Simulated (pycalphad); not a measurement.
## Effect of Li content in Al-Cu-Li

Computed with pycalphad from the COST 507 light-alloy database (1999), at 1 atm. The data set is of 1999 and partly superseded. Amounts are mole fractions of atoms.

```csv
alloy,liquidus (°C),first solid,solidus (°C),phases at 247 °C
Al-1.29Cu-0.1101Li (wt.%),657,fcc,626,"fcc 0.99, ALCULI_TB 0.01"
Al-1.294Cu-0.2236Li (wt.%),657,fcc,625,"fcc 0.98, ALCULI_TB 0.01, ALCULI_T1 under 0.01"
Al-1.298Cu-0.3351Li (wt.%),658,fcc,623,"fcc 0.98, ALCULI_T1 0.02"
Al-1.32Cu-0.9119Li (wt.%),657,fcc,614,"fcc 0.95, ALCULI_T2 0.05"
```

Database names, with the compositions (at.%) that they take in these runs: ALCULI_TB: Al 60 Cu 32 Li 8; ALCULI_T1: Al 50 Cu 25 Li 25; ALCULI_T2: Al 57 Li 32 Cu 11.
